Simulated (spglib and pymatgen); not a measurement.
## K$_{6}$Cu(SiO$_{4}$)$_{2}$ in P-1

Space group P-1 (No. 2); a = 6.282 Å, b = 6.752 Å, c = 7.615 Å, α = 83.46°, β = 87.66°, γ = 69.85°

| atom | site | symmetry | x | y | z |
|---|---|---|---|---|---|
| K | 2i | 1 | 0.3466 | 0.1725 | 0.8326 |
| K | 2i | 1 | 0.2005 | 0.6957 | 0.0245 |
| K | 2i | 1 | 0.7250 | 0.1858 | 0.4410 |
| Si | 2i | 1 | 0.2194 | 0.2404 | 0.2681 |
| Cu | 1g | -1 | 0.0000 | 0.5000 | 0.5000 |
| O | 2i | 1 | 0.4358 | 0.2746 | 0.1578 |
| O | 2i | 1 | 0.1678 | 0.0326 | 0.2150 |
| O | 2i | 1 | 0.0164 | 0.5416 | 0.7534 |
| O | 2i | 1 | 0.2560 | 0.2305 | 0.4880 |

Problem. Do the factor-group analysis of the Γ-point phonons.

Solution. Point group -1, 17 atoms in the primitive cell, 51 modes. Γ = 24Ag + 27Au. Acoustic: 3Au. IR active: 24Au. Raman active: 24Ag. Silent: none. (Labels as in phonopy's character tables, standard setting.)

Structure: Materials Project mp-560675, relaxed with DFT. (spglib and pymatgen; tolerance 0.01 Å.)
